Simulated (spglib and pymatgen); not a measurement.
```
MnAsPd
1.0
    6.67425     0.00000     0.00000
   -3.33712     5.78007     0.00000
    0.00000     0.00000     3.75153
Mn As Pd
3 3 3
Direct
  0.00000   0.59206   0.50000
  0.59206   0.00000   0.50000
  0.40794   0.40794   0.50000
  0.66667   0.33333   0.00000
  0.33333   0.66667   0.00000
  0.00000   0.00000   0.50000
  0.00000   0.26177   0.00000
  0.26177   0.00000   0.00000
  0.73823   0.73823   0.00000
```

Give the reciprocal lattice vectors (with 2π) and the volume of the Brillouin zone.

rows in 1/Å:
```
0.9414  0.5435  0.0000
0.0000  1.0870  0.0000
0.0000  0.0000  1.6748
```

Zone volume 1.714 Å⁻³.

How many irreducible k-points remain of a Γ-centred 12×12×12 mesh, with time reversal?

133 of 1728.

Which high-symmetry points and path would a band plot use?

This is not unique; one that fits is the path of Hinuma et al. (seekpath, lattice type hP2): Γ–M, M–K, K–Γ, Γ–A, A–L, L–H, H–A, L–M, H–K.

```tsv
point	k1	k2	k3
Γ	0.0000	0.0000	0.0000
M	0.5000	0.0000	0.0000
K	0.3333	0.3333	0.0000
A	0.0000	0.0000	0.5000
L	0.5000	0.0000	0.5000
H	0.3333	0.3333	0.5000
```

Structure: Materials Project mp-1079035, relaxed with DFT. Analysis: spglib and pymatgen, 0.01 Å.
